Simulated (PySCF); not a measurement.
C4H6N2. Atoms are numbered in the order given.

```xyz
12

C      1.9052    -1.0732    -0.3568
N      1.1325     0.0944    -0.0350
C     -0.1352    -0.0048     0.0062
C     -0.9510    -1.2428    -0.2511
C     -0.8731     1.2005     0.3346
N     -1.5026     2.1381     0.5927
H      1.7340    -1.8924     0.3655
H      2.9755    -0.8279    -0.3484
H      1.6514    -1.4710    -1.3565
H     -2.0258    -1.0541    -0.1441
H     -0.7584    -1.6188    -1.2688
H     -0.6610    -2.0410     0.4510
```
Charge 0, spin multiplicity 1.

The structure is a stationary point at PBE0-D3(BJ)/def2-SVP. A frequency run showed that this geometry is not a minimum. The structure was generated by enumeration; whether it is a known compound was not checked.

Method: SMD-ωB97X/def2-SVP (PySCF).

Solvation free energies are E(SMD) − E(gas) at the gas-phase geometry, for 1 M in both phases. In vacuum the dipole moment is 5.00 D.

Computed solvation free energies in water, cyclohexanone, acetone:
```json
[
 {"solvent": "water", "ΔG(solv) (kcal/mol)": "-7.0", "its non-electrostatic (CDS) part": "1.8", "dipole (D)": "6.41"},
 {"solvent": "cyclohexanone", "ΔG(solv) (kcal/mol)": "-6.3", "its non-electrostatic (CDS) part": "1.8", "dipole (D)": "6.29"},
 {"solvent": "acetone", "ΔG(solv) (kcal/mol)": "-7.3", "its non-electrostatic (CDS) part": "1.0", "dipole (D)": "6.33"}
]
```
